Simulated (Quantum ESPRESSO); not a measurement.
Cs2KScCl6, space group I4/mmm (No. 139):

```xyz
10
Lattice="0.0000 5.5977 5.4314 5.5977 0.0000 5.4314 5.5977 5.5977 0.0000" Properties=species:S:1:pos:R:3 pbc="T T T"
K      5.5977     5.5977     5.4314
Cs     8.3965     8.3965     8.1471
Cs     2.7988     2.7988     2.7157
Sc     0.0000     0.0000     0.0000
Cl     2.5171     5.5977     5.4314
Cl     8.6782     5.5977     5.4314
Cl     5.5977     2.5171     5.4314
Cl     5.5977     8.6782     5.4314
Cl     5.5977     5.5977     2.4790
Cl     5.5977     5.5977     8.3838
```
The cell was made here from a computed Materials Project entry: strained by -2 % along the cube axis and by +1 % across it, atoms relaxed (PBE without dispersion, pw.x of a modified build of Quantum ESPRESSO, symmetry kept). The parent is Cs2KScCl6 in Fm-3m; whether this form has been observed was not checked. Stability against distortions was not tested. The run has no spin polarisation.

```
site  Wyckoff letter  site symmetry
----  --------------  -------------
K                  b          4/mmm
Cs                 d           -4m2
Sc                 a          4/mmm
Cl1                h            m2m
Cl2                e            4mm
```

Cores are frozen. Against all-electron runs on small test molecules, this scheme's |Vzz| missed by +10 % on K, −11 % on Sc, −3 to −9 % on Cl.

Problem. Where does symmetry force the field gradient to vanish or to be axial, and what does the PAW reconstruction of the field gradient on a scalar-relativistic PBE ground state (Quantum ESPRESSO, JTH datasets) give?

Solution. 
| site | by symmetry | Vzz (a.u.) | η_Q |
|---|---|---|---|
| K | axial, η = 0 (an axis of order 3 or more) | -0.086 | 0.00 |
| Cs | axial, η = 0 (an axis of order 3 or more) | under 0.02 | – |
| Sc | axial, η = 0 (an axis of order 3 or more) | -0.087 | 0.00 |
| Cl1 | η is free | 0.543 | 0.08 |
| Cl2 | axial, η = 0 (an axis of order 3 or more) | 0.493 | 0.00 |
